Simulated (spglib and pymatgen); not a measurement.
## Ho(Al2Fe)4: one structure

A powder of Ho(Al2Fe)4 is tetragonal.

Simulated powder pattern, Cu Kα, λ = 1.54184 Å (kinematic, ideal powder, no thermal factors, no anomalous dispersion; the 18 strongest lines at most, above 1 %, up to 2θ = 90°):

```
2θ (°)  I/Imax (%)
------  ----------
14.41           52
20.54           49
29.05           46
29.13           66
32.57           30
35.84           49
41.55           71
41.60           81
41.78          100
46.94           17
49.36           19
56.01           16
60.21           14
60.39           37
68.22           14
68.60           18
75.84           19
75.96           24
```

Q: What lattice and cell parameters give these lines?

A: Centring I, a = 8.695 Å, b = 8.695 Å, c = 4.984 Å, α = 90.00°, β = 90.00°, γ = 90.00°. Lines: 14.41° (110), 20.54° (101), 29.05° (220), 29.13° (211), 32.57° (310), 35.84° (301), 41.55° (400), 41.60° (321), 41.78° (202), 46.94° (222), 49.36° (312), 56.01° (431)+(501), 60.21° (440), 60.39° (422), 68.22° (620), 68.60° (323), 75.84° (631), 75.96° (602). The structure behind the pattern has space group I4/mmm (No. 139); the lines alone need not fix it.

Structure: Materials Project mp-31179, relaxed with DFT. Analysis: spglib and pymatgen, 0.01 Å.
